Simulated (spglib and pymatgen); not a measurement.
# RbSm2CuS4 in Cmcm

Space group Cmcm (No. 63); a = 4.0529 Å, b = 14.0165 Å, c = 13.9704 Å, α = β = γ = 90.00°

```
atom  site  symmetry       x       y       z
----  ----  --------  ------  ------  ------
Rb      4c       m2m  0.0000  0.1064  0.2500
Sm      8f       m..  0.0000  0.3656  0.0617
Cu      4c       m2m  0.0000  0.1648  0.7500
S       4a     2/m..  0.0000  0.0000  0.0000
S       4c       m2m  0.0000  0.4245  0.2500
S       8f       m..  0.0000  0.7401  0.1113
```

**Question.** Generate every atomic position in the conventional cell.

**Answer.** 32 atoms, in fractional coordinates:

```tsv
atom	x	y	z
Rb	0.0000	0.1064	0.2500
Rb	0.0000	0.8936	0.7500
Rb	0.5000	0.3936	0.7500
Rb	0.5000	0.6064	0.2500
Sm	0.0000	0.3656	0.0617
Sm	0.0000	0.3656	0.4383
Sm	0.0000	0.6344	0.5617
Sm	0.0000	0.6344	0.9383
Sm	0.5000	0.1344	0.5617
Sm	0.5000	0.1344	0.9383
Sm	0.5000	0.8656	0.0617
Sm	0.5000	0.8656	0.4383
Cu	0.0000	0.1648	0.7500
Cu	0.0000	0.8352	0.2500
Cu	0.5000	0.3352	0.2500
Cu	0.5000	0.6648	0.7500
S	0.0000	0.0000	0.0000
S	0.0000	0.0000	0.5000
S	0.5000	0.5000	0.0000
S	0.5000	0.5000	0.5000
S	0.0000	0.4245	0.2500
S	0.0000	0.5755	0.7500
S	0.5000	0.0755	0.7500
S	0.5000	0.9245	0.2500
S	0.0000	0.2599	0.6113
S	0.0000	0.2599	0.8887
S	0.0000	0.7401	0.1113
S	0.0000	0.7401	0.3887
S	0.5000	0.2401	0.1113
S	0.5000	0.2401	0.3887
S	0.5000	0.7599	0.6113
S	0.5000	0.7599	0.8887
```

Structure: Materials Project mp-10835, relaxed with DFT. By spglib and pymatgen, symprec 0.01 Å.
